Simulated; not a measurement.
Worked example: self-consistent single point of Bi (P-1, 2 atoms in the cell) in the unnamed code.

Level of theory: PBEsol, default PAW files made with PBE (plane waves; the unnamed code).

```yaml
crystal:
  lattice:
    - [0.00000, 3.25295, 3.25295]
    - [3.25295, 0.00000, 3.25295]
    - [3.25295, 3.25295, 0.00000]
  atoms:
    - { symbol: Bi, position: [0.74678, 0.75712, 0.74980] }
    - { symbol: Bi, position: [0.50322, 0.49288, 0.50020] }
```

Reference input (self-consistent single point, DFT, PBE, plane waves, default PAW files): kpoints.mp_grid.grid = 7 7 7; hamiltonian.xc = pbe; hamiltonian.pseudopotentials = {kind: paw} (the program's default PAW files); scf.occupations.method = cold; scf.occupations.width = 0.2 eV. This run's input differs from it in these lines:

Input for the unnamed code:
```diff
@@ -12,3 +12,3 @@
 hamiltonian:
-  xc: pbe
+  xc: pbesol
   pseudopotentials:
```

Output, abridged:

```
SCF iter   1: F=—  HF=-24482.411928 eV  |F-HF|=—  |Δ(HF+E_count)|=         —  Δρ=1.78e-3  dr2=1.29e-3  ethr=1.77e-3  ⟨swp⟩=5.3  Hψ=14844  notcnv=0
all-band conjugate gradients solve this SCF's bands
preconditioner: auto → LDOS
SCF iter   2: F=—  HF=-24482.413258 eV  |F-HF|=—  |Δ(HF+E_count)|=   1.33e-3  S|Δr|=    0.00e0  Δρ=8.91e-4  dr2=5.44e-4  ethr=4.29e-6  ⟨swp⟩=2.9  Hψ=7798  notcnv=0
SCF iter   3: F=—  HF=-24482.413029 eV  |F-HF|=—  |Δ(HF+E_count)|=   2.28e-4  S|Δr|=    0.00e0  Δρ=2.09e-4  dr2=3.81e-5  ethr=1.81e-6  ⟨swp⟩=2.0  Hψ=5860  notcnv=0
SCF iter   4: F=—  HF=-24482.413033 eV  |F-HF|=—  |Δ(HF+E_count)|=   3.31e-6  S|Δr|=    0.00e0  Δρ=7.76e-5  dr2=4.87e-6  ethr=1.27e-7  ⟨swp⟩=2.0  Hψ=5862  notcnv=0
SCF iter   5: F=—  HF=-24482.413032 eV  |F-HF|=—  |Δ(HF+E_count)|=   6.72e-7  S|Δr|=    0.00e0  Δρ=2.10e-5  dr2=4.47e-7  ethr=1.62e-8  ⟨swp⟩=2.0  Hψ=5787  notcnv=0
SCF iter   6: F=-24482.413032 eV  HF=-24482.413032 eV  |F-HF|=3.16e-9  |Δ(HF+E_count)|=   1.61e-8  S|Δr|=    0.00e0  Δρ=3.70e-6  dr2=1.40e-8  ethr=3.33e-10  ⟨swp⟩=6.8  Hψ=17137  notcnv=0
SCF 1 converged in 6 iterations: F = -24482.413032 eV  dr2 = 1.40e-8
Stability not checked (fill_not_monotonic)
Free energy (F): -24482.413032 eV
Internal energy: -24482.403332 eV  (E = F + TS)
E sigma→0 (E₀):  -24482.409799 eV
Entropy (-TS):   -0.009700 eV (-4.850 meV/atom)
Fermi energy:    10.386148 eV
--- Forces (eV/Å), atoms counted from 1 ---
  atom   1  Bi    -0.39304035     0.21231547    -0.23550172
  atom   2  Bi     0.39304035    -0.21231547     0.23550172
--- Stress (GPa, compression-positive) ---
       18.138368      -1.368744       1.210314
       -1.368744      18.311167      -2.383628
        1.210314      -2.383628      18.293994
  P = ⅓ Tr σ = 18.2478 GPa (182.478 kbar)
  The stress holds the Pulay correction. Without it, at fixed plane waves, as pw.x and ABINIT print it: P = 18.2173 GPa
```

The run converged in 6 iterations. Against the reference run the pressure goes from 21.09 to 18.25 GPa and the largest force goes from 0.520 to 0.505 eV/Å.

The starting cell was generated: these elements placed on a structure prototype, without a prior relaxation; it need not be a known phase or ordering of this composition. Its atoms were displaced at random. Spin-orbit coupling is off. With a pressure of about 18 GPa the cell is away from its equilibrium volume at this level. The unnamed code's pressure includes its estimate of the finite-basis (Pulay) stress.
